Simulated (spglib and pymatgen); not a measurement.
```cif
data_H16Cr2F12O8Si2
_chemical_formula_sum 'Cr2 Si2 H16 O8 F12'
_space_group_name_H-M_alt 'P21/c'
_space_group_IT_number 14
_space_group_name_Hall '-P 2ybc'
_cell_length_a 5.55563
_cell_length_b 9.87428
_cell_length_c 7.40326
_cell_angle_alpha 90.000
_cell_angle_beta 105.042
_cell_angle_gamma 90.000
loop_
_atom_site_label
_atom_site_type_symbol
_atom_site_symmetry_multiplicity
_atom_site_Wyckoff_symbol
_atom_site_fract_x
_atom_site_fract_y
_atom_site_fract_z
_atom_site_occupancy
Cr1 Cr 2 a 0.00000 0.00000 0.00000 1
Si1 Si 2 d 0.50000 0.00000 0.50000 1
H1 H 4 e 0.77550 0.14620 0.21750 1
H2 H 4 e 0.77410 0.23670 0.04060 1
H3 H 4 e 0.24170 0.27210 0.44810 1
H4 H 4 e 0.25390 0.37230 0.28250 1
O1 O 4 e 0.86720 0.16460 0.12260 1
O2 O 4 e 0.24060 0.36840 0.41290 1
F1 F 4 e 0.69430 0.45940 0.20920 1
F2 F 4 e 0.27920 0.39040 0.04560 1
F3 F 4 e 0.37620 0.63240 0.10310 1
```

Question: List the strongest reflections for Cu Kα radiation (λ = 1.54184 Å).

Answer: Simulated powder pattern, Cu Kα, λ = 1.54184 Å (kinematic, ideal powder, no thermal factors, no anomalous dispersion; the 30 strongest lines at most, above 1 %, up to 2θ = 90°):

| 2θ (°) | d (Å) | I/Imax (%) | hkl |
|---|---|---|---|
| 17.97 | 4.937 | 51 | (020) |
| 20.06 | 4.427 | 100 | (-1 1 1) |
| 24.88 | 3.579 | 85 | (111) |
| 24.91 | 3.575 | 31 | (002) |
| 30.88 | 2.895 | 7.4 | (022) |
| 31.89 | 2.807 | 3.9 | (-1 2 2) |
| 32.67 | 2.741 | 41 | (-1 3 1) |
| 34.78 | 2.579 | 9.6 | (112) |
| 37.35 | 2.408 | 10 | (-2 2 1) |
| 38.18 | 2.357 | 5.7 | (220) |
| 38.58 | 2.333 | 5.1 | (041) |
| 39.90 | 2.260 | 4.3 | (211) |
| 40.77 | 2.213 | 23 | (-2 2 2) |
| 43.63 | 2.075 | 3.9 | (132) |
| 46.45 | 1.955 | 20 | (113) |
| 46.53 | 1.952 | 19 | (-1 3 3) |
| 47.08 | 1.930 | 3.8 | (033) |
| 47.35 | 1.920 | 6.9 | (202) |
| 47.78 | 1.904 | 3.8 | (051) |
| 49.70 | 1.834 | 7.3 | (-1 5 1) |
| 50.22 | 1.817 | 11 | (240) |
| 52.33 | 1.748 | 22 | (-2 4 2) |
| 54.61 | 1.681 | 7.0 | (024)+(-2 1 4) |
| 56.52 | 1.628 | 8.0 | (-3 1 3) |
| 57.07 | 1.614 | 5.7 | (-3 3 1) |
| 60.47 | 1.531 | 4.5 | (-1 5 3) |
| 63.44 | 1.466 | 5.0 | (331) |
| 64.35 | 1.448 | 5.5 | (044) |
| 69.63 | 1.350 | 4.6 | (-1 3 5) |
| 71.22 | 1.324 | 4.8 | (171) |

The structure is the DFT-relaxed one (GGA, GGA+U or r2SCAN) of Materials Project entry mp-1196749. Worked out with spglib and pymatgen to 0.01 Å.
